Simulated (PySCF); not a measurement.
Gas-phase reaction: C4H6 (butadiene) + 2 H → 4 CH2

Computed with PySCF and rigid-rotor harmonic-oscillator thermochemistry at 1 bar. Table values come from the NASA 1993 polynomials. † marks an energy on the PBE0/def2-TZVP geometry and frequencies; other levels use their own. MP2 freezes the core. 6-31G* has spherical d functions here. Open shells (unrestricted): H (multiplicity 2), CH2 (multiplicity 3); the rest are closed-shell singlets. MP2 isn't extrapolated to the basis-set limit. The table's entry may be an old estimate for CH2 (not checked at source).

```csv
level,"ΔH°(298 K), kJ"
table,1009.2
BLYP/def2-TZVP†,1002.6
HF/6-31G*,570.5
HF/def2-TZVP†,568.6
MP2/def2-SVP†,?
PBE/def2-SVP,1072.3
PBE/def2-TZVP†,?
r2SCAN/def2-TZVP†,?
LDA/def2-TZVP†,?
ωB97X-V/def2-TZVP†,1041.9
```

Q: Complete the blanks.

A: 
- MP2/def2-SVP†, ΔH°(298 K), kJ: 1006.4
- PBE/def2-TZVP†, ΔH°(298 K), kJ: 1046.1
- r2SCAN/def2-TZVP†, ΔH°(298 K), kJ: 926.0
- LDA/def2-TZVP†, ΔH°(298 K), kJ: 1227.8
